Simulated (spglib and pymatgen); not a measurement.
```cif
data_Cs32Sn32
_chemical_formula_sum 'Cs32 Sn32'
_space_group_name_H-M_alt 'I41/acd :1'
_space_group_IT_number 142
_space_group_name_Hall 'I 4bw 2aw -1bw'
_cell_length_a 12.27968
_cell_length_b 12.27968
_cell_length_c 20.07156
_cell_angle_alpha 90.000
_cell_angle_beta 90.000
_cell_angle_gamma 90.000
loop_
_atom_site_label
_atom_site_type_symbol
_atom_site_symmetry_multiplicity
_atom_site_Wyckoff_symbol
_atom_site_fract_x
_atom_site_fract_y
_atom_site_fract_z
_atom_site_occupancy
Cs1 Cs 16 f 0.12031 0.12031 0.75000 1
Cs2 Cs 16 e 0.25000 0.14131 0.12500 1
Sn1 Sn 32 g 0.06121 0.39631 0.19779 1
```

Q: Do the factor-group analysis of the Γ-point phonons.

A: Point group 4/mmm, 32 atoms in the primitive cell, 96 modes. Γ = 5A1g + 7A2g + 6B1g + 6B2g + 12Eg + 5A1u + 7A2u + 6B1u + 6B2u + 12Eu. Acoustic: A2u + Eu. IR active: 6A2u + 11Eu. Raman active: 5A1g + 6B1g + 6B2g + 12Eg. Silent: 7A2g + 5A1u + 6B1u + 6B2u. (Labels as in phonopy's character tables, standard setting.)

Q: Which tensor components does the point group allow?

A: 
```
Item                                                                                   Result
------------------------  -------------------------------------------------------------------
Point group                                                                             4/mmm
Centre of inversion                                                                       yes
Chiral (Sohncke) group                                                                     no
Spontaneous polarisation                                                            forbidden
Dielectric tensor                                       2 independent; non-zero ε11, ε22, ε33
Piezoelectric tensor                                                                 all zero
Elastic tensor            6 independent; non-zero C11, C12, C13, C22, C23, C33, C44, C55, C66
```

(Cartesian frame: a along x, b in the xy plane; Voigt indices.)

Coordinates from mp-11055 of the Materials Project (computed, not measured). Analysis: spglib and pymatgen, 0.01 Å.
